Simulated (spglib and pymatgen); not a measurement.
A powder of SmSF is tetragonal.

Simulated powder pattern, Mo Kα, λ = 0.71073 Å (kinematic, ideal powder, no thermal factors, no anomalous dispersion; the 18 strongest lines at most, above 1 %, up to 2θ = 45°):

| 2θ (°) | I/Imax (%) |
|---|---|
| 11.85 | 32 |
| 12.08 | 100 |
| 14.90 | 55 |
| 15.87 | 19 |
| 19.08 | 64 |
| 20.73 | 38 |
| 21.13 | 33 |
| 24.30 | 20 |
| 24.41 | 33 |
| 26.11 | 8.3 |
| 26.54 | 8.6 |
| 29.78 | 26 |
| 30.06 | 11 |
| 31.79 | 10 |
| 32.42 | 8.6 |
| 33.71 | 11 |
| 35.85 | 18 |
| 38.49 | 11 |

Q: What lattice and cell parameters give these lines?

A: Centring P, a = 3.8754 Å, b = 3.8754 Å, c = 6.8851 Å, α = 90.00°, β = 90.00°, γ = 90.00°. Lines: 11.85° (002), 12.08° (101), 14.90° (110), 15.87° (102), 19.08° (112), 20.73° (103), 21.13° (200), 24.30° (202), 24.41° (211), 26.11° (104), 26.54° (212), 29.78° (213), 30.06° (220), 31.79° (105), 32.42° (222), 33.71° (310), 35.85° (312), 38.49° (215). The structure behind the pattern has space group P4/nmm, origin choice 1 (No. 129); the lines alone need not fix it.

Structure: Materials Project mp-3931, relaxed with DFT. Worked out with spglib and pymatgen to 0.01 Å.
